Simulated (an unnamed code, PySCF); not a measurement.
The unnamed code was given this input:
Input for the unnamed code:
```yaml
crystal:
  periodic: [false, false, false]
  atoms:
    - {symbol: Cl, position_ang: [1.89046147, -1.95679434, 0.61530951]}
    - {symbol: Si, position_ang: [1.41286310, -0.23583106, -0.30689028]}
    - {symbol: Cl, position_ang: [2.41863119, 1.27150779, 0.56293635]}
    - {symbol: Si, position_ang: [-0.88879953, 0.14194200, -0.21109408]}
    - {symbol: Cl, position_ang: [-1.62786709, 0.25563369, 1.66827887]}
    - {symbol: Cl, position_ang: [-1.34886418, 1.87407233, -1.15443683]}
    - {symbol: Cl, position_ang: [-1.87448790, -1.34741894, -1.16619750]}
    - {symbol: H, position_ang: [1.87926045, -0.33456197, -1.68835575]}
basis:
  gaussian:
    orbitals: STO-3G
magnetization: {spin_polarized: false}
correlation: {method: mp2, electrons: outside_noble_gas}
accuracy: high
```

Convert this to an input for PySCF.

This is not unique; one that fits is 
```python
from pyscf import gto, scf, mp

mol = gto.Mole()
mol.atom = '''
    Cl    1.890461   -1.956794    0.615310
    Si    1.412863   -0.235831   -0.306890
    Cl    2.418631    1.271508    0.562936
    Si   -0.888800    0.141942   -0.211094
    Cl   -1.627867    0.255634    1.668279
    Cl   -1.348864    1.874072   -1.154437
    Cl   -1.874488   -1.347419   -1.166197
    H     1.879260   -0.334562   -1.688356
'''
mol.basis = 'sto-3g'
mol.charge = 0
mol.spin = 0
mol.verbose = 3
mol.build()

mf = scf.RHF(mol)
mf.kernel()

pt = mp.MP2(mf, frozen=35)
pt.kernel()
print('E(MP2) = %.10f' % pt.e_tot)
```

Both were run: the unnamed code gave -2845.055068 Eh and PySCF -2845.055068 Eh, 0.000 mEh apart.
